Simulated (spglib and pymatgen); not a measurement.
## Rb2ZrF6 in P-3m1

Space group P-3m1 (No. 164); a = b = 6.1105 Å, c = 4.7629 Å, α = β = 90.00°, γ = 120.00°

```csv
atom,site,symmetry,x,y,z
Rb,2d,3m.,0.6667,0.3333,0.3036
Zr,1a,-3m.,0.0000,0.0000,0.0000
F,6i,.m.,0.1597,0.3194,0.2315
```

Question: Generate every atomic position in the conventional cell.

Answer: 9 atoms, in fractional coordinates:

```json
[
 {"atom": "Rb", "x": "0.3333", "y": "0.6667", "z": "0.6964"},
 {"atom": "Rb", "x": "0.6667", "y": "0.3333", "z": "0.3036"},
 {"atom": "Zr", "x": "0.0000", "y": "0.0000", "z": "0.0000"},
 {"atom": "F", "x": "0.1597", "y": "0.3194", "z": "0.2315"},
 {"atom": "F", "x": "0.1597", "y": "0.8403", "z": "0.2315"},
 {"atom": "F", "x": "0.3194", "y": "0.1597", "z": "0.7685"},
 {"atom": "F", "x": "0.6806", "y": "0.8403", "z": "0.2315"},
 {"atom": "F", "x": "0.8403", "y": "0.1597", "z": "0.7685"},
 {"atom": "F", "x": "0.8403", "y": "0.6806", "z": "0.7685"}
]
```

The structure is the DFT-relaxed one (GGA, GGA+U or r2SCAN) of Materials Project entry mp-13946. Analysis: spglib and pymatgen, 0.01 Å.
